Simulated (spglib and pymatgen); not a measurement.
Space group P4/nmm, origin choice 1 (No. 129); a = b = 4.774 Å, c = 10.807 Å, α = β = γ = 90.00°

```tsv
atom	site	symmetry	x	y	z
Ba	2c	4mm	0.0000	0.5000	0.2443
Sb	2b	-4m2	0.5000	0.5000	0.5000
Sb	2c	4mm	0.5000	0.0000	0.1227
Pd	2a	-4m2	0.0000	0.0000	0.0000
Pd	2c	4mm	0.5000	0.0000	0.3776
```

### Question
Describe the stacking of atomic layers parallel to (001) and the surface mesh of an ideal cut.

### Answer
Surface mesh 4.774 Å × 4.774 Å, angle 90.0°, area 22.79 Å². The stacking repeats (up to a lateral shift) every 10.807 Å. Layers (atoms within 0.1 Å grouped), per mesh:

```json
[
 {"layer": "1", "height (Å)": "0.00", "atoms": "Pd", "gap to next (Å)": "1.32"},
 {"layer": "2", "height (Å)": "1.32", "atoms": "Sb2", "gap to next (Å)": "1.32"},
 {"layer": "3", "height (Å)": "2.65", "atoms": "Pd", "gap to next (Å)": "1.44"},
 {"layer": "4", "height (Å)": "4.09", "atoms": "Ba", "gap to next (Å)": "1.31"},
 {"layer": "5", "height (Å)": "5.40", "atoms": "Sb", "gap to next (Å)": "1.33"},
 {"layer": "6", "height (Å)": "6.73", "atoms": "Pd2", "gap to next (Å)": "1.33"},
 {"layer": "7", "height (Å)": "8.05", "atoms": "Sb", "gap to next (Å)": "1.31"},
 {"layer": "8", "height (Å)": "9.37", "atoms": "Ba", "gap to next (Å)": "1.44"}
]
```

Coordinates from mp-1079967 of the Materials Project (computed, not measured). Worked out with spglib and pymatgen to 0.01 Å.
